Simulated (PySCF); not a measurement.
Gas-phase reaction: ZnI2 + 6 F2 = ZnF2 + 2 IF5

Energies from PySCF, thermal terms from the rigid-rotor harmonic-oscillator model, ideal gas at 1 bar. † marks an energy on the PBE0/def2-TZVP geometry and frequencies. MP2 freezes the core. All species are closed-shell singlets. I: scalar-relativistic def2 core potential, no spin-orbit coupling. Zn: all electrons, no relativistic terms. MP2 isn't extrapolated to the basis-set limit.

MP2/def2-SVP† gives ΔH°(298 K) = -1782 kJ.

What do ωB97M-V/def2-TZVP†, MP2/def2-TZVPP†, PBE/def2-TZVP† give?

ωB97M-V/def2-TZVP†: -2057 kJ; MP2/def2-TZVPP†: -2271 kJ; PBE/def2-TZVP†: -2071 kJ. For scale, ΔH°(298 K) is -1782 kJ at this level, -2057 kJ at ωB97M-V/def2-TZVP†, and runs from -2309 to -1588 kJ over the 17 levels computed.
